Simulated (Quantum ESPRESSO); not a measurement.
# Quadrupole interaction in BaSrO2 (changed cell)

```
BaSrO2
1.0
    3.70528     0.00000     0.00000
   -1.85264     3.20886     0.00000
    0.00000     0.00000     6.47183
Sr Ba O
1 1 2
Direct
  0.33333   0.66667   0.25000
  0.66667   0.33333   0.75000
  0.00000   0.00000   0.48726
  0.00000   0.00000   0.01274
```
The cell was made here from a computed Materials Project entry: one of 2 Ba replaced by Sr, cell and atoms relaxed (PBE without dispersion, pw.x of a modified build of Quantum ESPRESSO, symmetry kept). The parent is BaO in P6₃/mmc; whether this form has been observed was not checked. The swapped cell is a model, not a known phase. Stability against distortions was not tested.

Principal values are ordered |Vxx| ≤ |Vyy| ≤ |Vzz|, η = (Vxx − Vyy)/Vzz, and C_Q = eQVzz/h is given by its size. Cores are frozen. Against all-electron runs on small test molecules, this scheme's |Vzz| missed by −2 to +6 % on O. Sr, Ba had no test against all-electron runs. Spin–orbit coupling is left out, a limit on Ba. Static lattice: thermal averaging is not included.

Quadrupole moments taken as inputs (sizes, barn, from the tables of PySCF and pymatgen): ⁸⁷Sr 0.305, ¹³⁷Ba 0.245, ¹⁷O 0.0256.

Q: What do the calculations give at each independent site (field gradients by PBE PAW (JTH datasets; density from pw.x of Quantum ESPRESSO, gradients reconstructed from it by a script), 22.5 Ha, k-mesh 7×7×4 through Γ)?

A: 
```json
[
 {"site": "Sr (atom 1)", "site symmetry": "-6m2", "Vzz (a.u.)": "-0.316", "η_Q": "0.00", "∣C_Q∣ (MHz)": "22.6 (⁸⁷Sr)"},
 {"site": "Ba (atom 2)", "site symmetry": "-6m2", "Vzz (a.u.)": "-1.777", "η_Q": "0.00", "∣C_Q∣ (MHz)": "102 (¹³⁷Ba)"},
 {"site": "O (atoms 3, 4)", "site symmetry": "3m", "Vzz (a.u.)": "-0.050", "η_Q": "0.00", "∣C_Q∣ (MHz)": "0.30 (¹⁷O)"}
]
```
